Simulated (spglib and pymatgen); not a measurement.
Simulated powder pattern, Co Kα, λ = 1.79026 Å (kinematic, ideal powder, no thermal factors, no anomalous dispersion; the 14 strongest lines at most, above 1 %, up to 2θ = 90°):

```json
[
 {"2θ (°)": "28.49", "I/Imax (%)": "100"},
 {"2θ (°)": "31.22", "I/Imax (%)": "3.0"},
 {"2θ (°)": "33.89", "I/Imax (%)": "4.5"},
 {"2θ (°)": "46.74", "I/Imax (%)": "34"},
 {"2θ (°)": "53.89", "I/Imax (%)": "1.9"},
 {"2θ (°)": "57.37", "I/Imax (%)": "11"},
 {"2θ (°)": "58.97", "I/Imax (%)": "5.0"},
 {"2θ (°)": "71.30", "I/Imax (%)": "2.6"},
 {"2θ (°)": "75.47", "I/Imax (%)": "1.3"},
 {"2θ (°)": "75.55", "I/Imax (%)": "12"},
 {"2θ (°)": "79.88", "I/Imax (%)": "1.0"},
 {"2θ (°)": "81.33", "I/Imax (%)": "3.1"},
 {"2θ (°)": "85.35", "I/Imax (%)": "6.9"},
 {"2θ (°)": "89.66", "I/Imax (%)": "4.1"}
]
```

Question: Which structure gives this pattern?
A) BPO4, I-4 (No. 82), a = b = 4.3438 Å, c = 6.6536 Å, α = β = γ = 90.00°
B) Mn5B2P, I4/mcm (No. 140), a = b = 5.5386 Å, c = 10.3584 Å, α = β = γ = 90.00°
C) Cr5B2P, I4/mcm (No. 140), a = b = 5.5473 Å, c = 10.3114 Å, α = β = γ = 90.00°
D) AlPO4, I-4 (No. 82), a = b = 5.0207 Å, c = 7.3782 Å, α = β = γ = 90.00°

Answer: A, BPO4, I-4 (No. 82), a = b = 4.3438 Å, c = 6.6536 Å, α = β = γ = 90.00°

Other candidates: AlPO4, DFT-relaxed, Materials Project mp-7848; Mn5B2P, DFT-relaxed, Materials Project mp-12633; Cr5B2P, DFT-relaxed, Materials Project mp-1189261.

Structure: Materials Project mp-3589, relaxed with DFT. Worked out with spglib and pymatgen to 0.01 Å.
